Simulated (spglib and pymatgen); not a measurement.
```cif
data_Ce12P34Pd12
_chemical_formula_sum 'Ce12 P34 Pd12'
_space_group_name_H-M_alt 'I-43m'
_space_group_IT_number 217
_space_group_name_Hall 'I -4 2 3'
_cell_length_a 10.32139
_cell_length_b 10.32139
_cell_length_c 10.32139
_cell_angle_alpha 90.000
_cell_angle_beta 90.000
_cell_angle_gamma 90.000
loop_
_atom_site_label
_atom_site_type_symbol
_atom_site_symmetry_multiplicity
_atom_site_Wyckoff_symbol
_atom_site_fract_x
_atom_site_fract_y
_atom_site_fract_z
_atom_site_occupancy
Ce1 Ce 12 e 0.00000 0.00000 0.28316 1
P1 P 24 g 0.07342 0.28718 0.28718 1
P2 P 8 c 0.28880 0.28880 0.28880 1
P3 P 2 a 0.00000 0.00000 0.00000 1
Pd1 Pd 12 d 0.00000 0.25000 0.50000 1
```

Problem. List the strongest reflections for Co Kα radiation (λ = 1.79026 Å).

Solution. Simulated powder pattern, Co Kα, λ = 1.79026 Å (kinematic, ideal powder, no thermal factors, no anomalous dispersion; the 30 strongest lines at most, above 1 %, up to 2θ = 90°):

```csv
2θ (°),d (Å),I/Imax (%),hkl
14.09,7.298,3.6,(110)
19.98,5.161,13,(200)
24.53,4.214,1.6,(211)
28.40,3.649,19,(220)
31.83,3.264,11,(310)
34.97,2.980,100,(222)
37.87,2.759,2.1,(321)
40.60,2.580,78,(400)
43.18,2.433,25,(330)+(411)
45.64,2.308,14,(420)
48.01,2.201,6.6,(332)
50.28,2.107,20,(422)
52.49,2.024,6.3,(510)+(431)
56.72,1.884,5.1,(521)
58.76,1.825,38,(440)
60.75,1.770,6.2,(433)+(530)
62.71,1.720,7.8,(442)+(600)
68.39,1.593,7.2,(541)
70.24,1.556,40,(622)
72.06,1.522,3.3,(631)
73.86,1.490,11,(444)
75.65,1.460,4.0,(710)+(543)
77.42,1.431,5.5,(640)
79.18,1.405,11,(552)+(633)
80.93,1.379,2.7,(642)
82.67,1.355,6.4,(730)
86.14,1.311,7.2,(732)+(651)
87.86,1.290,3.4,(800)
89.59,1.270,5.9,(741)+(554)
```

Coordinates from mp-504776 of the Materials Project (computed, not measured). (spglib and pymatgen; tolerance 0.01 Å.)
